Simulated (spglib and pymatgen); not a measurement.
**AlCu3 in Pm-3m**

Space group Pm-3m (No. 221); a = b = c = 3.637 Å, α = β = γ = 90.00°

| atom | site | symmetry | x | y | z |
|---|---|---|---|---|---|
| Al | 1a | m-3m | 0.0000 | 0.0000 | 0.0000 |
| Cu | 3c | 4/mm.m | 0.0000 | 0.5000 | 0.5000 |

Task: Do the factor-group analysis of the Γ-point phonons.

Result: Point group m-3m, 4 atoms in the primitive cell, 12 modes. Γ = 3T1u + T2u. Acoustic: T1u. IR active: 2T1u. Raman active: none. Silent: T2u. (Labels as in phonopy's character tables, standard setting.)

Structure: Materials Project mp-1008555, relaxed with DFT. (spglib and pymatgen; tolerance 0.01 Å.)
